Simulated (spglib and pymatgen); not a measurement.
## Li3Mg in Fm-3m

Space group Fm-3m (No. 225); a = 6.858 Å, b = 6.858 Å, c = 6.858 Å, α = 90.00°, β = 90.00°, γ = 90.00°

```tsv
atom	site	symmetry	x	y	z
Li	8c	-43m	0.2500	0.2500	0.2500
Li	4b	m-3m	0.5000	0.5000	0.5000
Mg	4a	m-3m	0.0000	0.0000	0.0000
```

Task: List all atoms of the conventional cell.

Result: 16 atoms, in fractional coordinates:

| atom | x | y | z |
|---|---|---|---|
| Li | 0.2500 | 0.2500 | 0.2500 |
| Li | 0.2500 | 0.2500 | 0.7500 |
| Li | 0.2500 | 0.7500 | 0.2500 |
| Li | 0.2500 | 0.7500 | 0.7500 |
| Li | 0.7500 | 0.2500 | 0.2500 |
| Li | 0.7500 | 0.2500 | 0.7500 |
| Li | 0.7500 | 0.7500 | 0.2500 |
| Li | 0.7500 | 0.7500 | 0.7500 |
| Li | 0.0000 | 0.0000 | 0.5000 |
| Li | 0.0000 | 0.5000 | 0.0000 |
| Li | 0.5000 | 0.0000 | 0.0000 |
| Li | 0.5000 | 0.5000 | 0.5000 |
| Mg | 0.0000 | 0.0000 | 0.0000 |
| Mg | 0.0000 | 0.5000 | 0.5000 |
| Mg | 0.5000 | 0.0000 | 0.5000 |
| Mg | 0.5000 | 0.5000 | 0.0000 |

Structure: Materials Project mp-976256, relaxed with DFT. By spglib and pymatgen, symprec 0.01 Å.
